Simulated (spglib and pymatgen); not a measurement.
```cif
data_Eu2Fe4Si4
_chemical_formula_sum 'Eu2 Fe4 Si4'
_space_group_name_H-M_alt 'I4/mmm'
_space_group_IT_number 139
_space_group_name_Hall '-I 4 2'
_cell_length_a 3.92568
_cell_length_b 3.92568
_cell_length_c 10.26307
_cell_angle_alpha 90.000
_cell_angle_beta 90.000
_cell_angle_gamma 90.000
loop_
_atom_site_label
_atom_site_type_symbol
_atom_site_symmetry_multiplicity
_atom_site_Wyckoff_symbol
_atom_site_fract_x
_atom_site_fract_y
_atom_site_fract_z
_atom_site_occupancy
Eu1 Eu 2 a 0.00000 0.00000 0.00000 1
Fe1 Fe 4 d 0.00000 0.50000 0.25000 1
Si1 Si 4 e 0.00000 0.00000 0.36415 1
```

Q: Describe the stacking of atomic layers parallel to (100) and the surface mesh of an ideal cut.

A: Surface mesh 3.926 Å × 10.263 Å, angle 90.0°, area 40.29 Å². The stacking repeats (up to a lateral shift) every 1.963 Å. Layers (atoms within 0.1 Å grouped), per mesh:

```json
[
 {"layer": "1", "height (Å)": "0.00", "atoms": "Eu Fe2 Si2", "gap to next (Å)": "1.96"}
]
```

Coordinates from mp-582357 of the Materials Project (computed, not measured). Worked out with spglib and pymatgen to 0.01 Å.
